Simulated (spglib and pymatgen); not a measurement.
Space group P6₂22 (No. 180); a = b = 4.5348 Å, c = 6.3189 Å, α = β = 90.00°, γ = 120.00°

```tsv
atom	site	symmetry	x	y	z
V	3d	222	0.5000	0.0000	0.5000
Si	6j	..2	0.3250	0.1625	0.1667
```

### Question
Decompose the zone-centre vibrations into irreducible representations and say which are IR or Raman active.

### Answer
Point group 622, 9 atoms in the primitive cell, 27 modes. Γ = A1 + 3A2 + 3B1 + 2B2 + 5E1 + 4E2. Acoustic: A2 + E1. IR active: 2A2 + 4E1. Raman active: A1 + 4E1 + 4E2. Silent: 3B1 + 2B2. (Labels as in phonopy's character tables, standard setting.)

### Question
Which tensor components does the point group allow?

### Answer
| Quantity | Result |
|---|---|
| Point group | 622 |
| Centre of inversion | no |
| Chiral (Sohncke) group | yes |
| Spontaneous polarisation | forbidden |
| Dielectric tensor | 2 independent; non-zero ε11, ε22, ε33 |
| Piezoelectric tensor | 1 independent; non-zero d14, d25 |
| Elastic tensor | 5 independent; non-zero C11, C12, C13, C22, C23, C33, C44, C55, C66 |

(Cartesian frame: a along x, b in the xy plane; Voigt indices.)

Coordinates from mp-10711 of the Materials Project (computed, not measured). (spglib and pymatgen; tolerance 0.01 Å.)
